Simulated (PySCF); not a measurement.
Gas-phase reaction: Si(OH)4 + 5 SiH2 = 4 H2SiO + 2 SiH3

Computed with PySCF and rigid-rotor harmonic-oscillator thermochemistry at 1 bar. † marks an energy on the PBE0/def2-TZVP geometry and frequencies; other levels use their own. 6-31G* has spherical d functions here. Open shells (unrestricted): SiH3 (multiplicity 2); the rest are closed-shell singlets. H2SiO: computed as isolated molecules; such fragments, hydroxides, amides, oligomers or adducts are transient or little studied in the gas. The harmonic model lacks anharmonicity and excited electronic states, which grow with temperature; levels with a mode under 35 cm⁻¹ are left out. Internal rotation in Si(OH)4 is treated as a harmonic vibration of one conformer, which makes the entropy rough.

```json
[
 {"level": "HF/6-31G*", "ΔE electronic, kJ": "54", "ΔH°(298 K), kJ": "52", "ΔS°(298 K), J/K": "8", "ΔG°(1400 K), kJ": "68"},
 {"level": "HF/def2-TZVP†", "ΔE electronic, kJ": "36", "ΔH°(298 K), kJ": "28", "ΔS°(298 K), J/K": "8", "ΔG°(1400 K), kJ": "39"},
 {"level": "M06-2X/def2-TZVP†", "ΔE electronic, kJ": "44", "ΔH°(298 K), kJ": "35", "ΔS°(298 K), J/K": "8", "ΔG°(1400 K), kJ": "46"},
 {"level": "PBE0/def2-QZVP†", "ΔE electronic, kJ": "-29", "ΔH°(298 K), kJ": "-38", "ΔS°(298 K), J/K": "8", "ΔG°(1400 K), kJ": "-27"},
 {"level": "PBE0/def2-TZVP", "ΔE electronic, kJ": "-36", "ΔH°(298 K), kJ": "-45", "ΔS°(298 K), J/K": "8", "ΔG°(1400 K), kJ": "-34"}
]
```
ΔH° is lowest at PBE0/def2-TZVP and highest at HF/6-31G*. No reference value is set beside these.
